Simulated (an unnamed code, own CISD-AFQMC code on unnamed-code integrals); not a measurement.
HOS, SMILES `[O+]S` (excited triplet) (charge 1, multiplicity 3). This triplet is an excited state, 1.22 eV above the relaxed singlet at the level composite: frozen-core CCSD(T) with HF/cc-pV5Z and the correlation energy extrapolated as X^-3 from cc-pVQZ and cc-pV5Z, plus phaseless AFQMC minus CCSD(T) in cc-pVTZ // B3LYP-D3(BJ)/def2-TZVP (unnamed code).

Cartesian coordinates (Å):
SMILES: [O+]S
```xyz
3

O      1.1351    -0.2598     0.0000
S     -0.0968     0.6415     0.0000
H     -1.0383    -0.3817     0.0000
```
Charge +1, spin multiplicity 3.

Frozen-core energies in cc-pVDZ from the unnamed code at a geometry from B3LYP-D3(BJ)/def2-TZVP; the HF reference has <S^2> = 2.03 and the T1 diagnostic is 0.043.

```csv
level,energy (Ha),difference from CCSDT(Q) (mHa)
HF,-472.56244,306.36
MP2,-472.82344,45.37
CCSD,-472.85725,11.55
CCSD(T),-472.86645,2.35
CCSDT,-472.86771,1.09
"phaseless AFQMC, CISD trial (own CISD-AFQMC code on the unnamed code integrals; ±0.38 mHa)",-472.86848,0.32
CCSDT(Q),-472.86880,0.00
```
